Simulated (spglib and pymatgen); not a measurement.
**YMgAu structure problem**

```
YMgAu
1.0
    7.57550     0.00000     0.00000
   -3.78775     6.56058     0.00000
    0.00000     0.00000     4.09413
Y Mg Au
3 3 3
Direct
  0.58811   0.00000   0.00000
  0.41189   0.41189   0.00000
  0.00000   0.58811   0.00000
  0.24540   0.00000   0.50000
  0.75460   0.75460   0.50000
  0.00000   0.24540   0.50000
  0.33333   0.66667   0.50000
  0.66667   0.33333   0.50000
  0.00000   0.00000   0.00000
```

Question: Give the reciprocal lattice vectors (with 2π) and the volume of the Brillouin zone.

Answer: rows in 1/Å:
```
0.8294  0.4789  0.0000
0.0000  0.9577  0.0000
0.0000  0.0000  1.5347
```

Zone volume 1.219 Å⁻³.

Question: How many irreducible k-points remain of a Γ-centred 6×6×8 mesh, with time reversal?

Answer: 35 of 288.

The structure is the DFT-relaxed one (GGA, GGA+U or r2SCAN) of Materials Project entry mp-1205750. By spglib and pymatgen, symprec 0.01 Å.
